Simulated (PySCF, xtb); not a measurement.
Bonds broken one at a time in the series B F-OH. All species are isolated molecules in the gas phase. One relaxed conformer stands for each flexible species; it need not be the lowest. Strings in code marks are SMILES.

Quantity: homolytic bond dissociation enthalpy at 298 K (no spin–orbit term), in kJ/mol. Enthalpy corrections at 298 K come from GFN2-xTB frequencies (xtb).

A: O–B bond of `OB(O)O`, giving `O[B]O` (H–O–B–O torsion -180°, O–B–O–H torsion 180°) and `[OH]`
B: O–B bond of `OB(O)F` (H–O–B–F torsion 0°, F–B–O–H torsion 180°), giving `O[B]F` (H–O–B–F torsion 0°) and `[OH]`
C: O–B bond of `OB(F)F` (H–O–B–F torsion 180°), giving `F[B]F` and `[OH]`

**Question.** Rank these by homolytic bond dissociation enthalpy at 298 K (no spin–orbit term) (lowest first), as PBE0-D4/def2-TZVP (PySCF) gives it.

**Answer.** A (585.0 kJ/mol), B (614.0 kJ/mol), C (618.7 kJ/mol)
